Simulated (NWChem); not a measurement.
# C$_{2}$H$_{5}$NOSi; SMILES C1=NCO[SiH2]1

```xyz
10

C      1.2980    -0.2878     0.0000
N      0.6293    -1.3745     0.0000
C     -0.7972    -1.1902     0.0000
O     -1.1896     0.1618     0.0000
Si     0.1265     1.2009     0.0000
H      2.3954    -0.3486     0.0000
H     -1.2075    -1.7013     0.8903
H     -1.2075    -1.7013    -0.8903
H      0.1777     2.0670    -1.2137
H      0.1777     2.0670     1.2137
```
Atoms are numbered in this order, from 1.

Program: NWChem. Geometry: optimised at PBE0/def2-SVP. Vertical excitations in the gas phase; the lowest state need not have the same character in each row.

Question: Order these by “lowest excitation, singlet (eV)”, lowest first: Hartree-Fock/def2-SVP, CIS; CAM-B3LYP/def2-SVP, TDA; PBE/def2-SVP, TDA.

Answer: PBE/def2-SVP, TDA (4.58), CAM-B3LYP/def2-SVP, TDA (4.77), Hartree-Fock/def2-SVP, CIS (5.20)
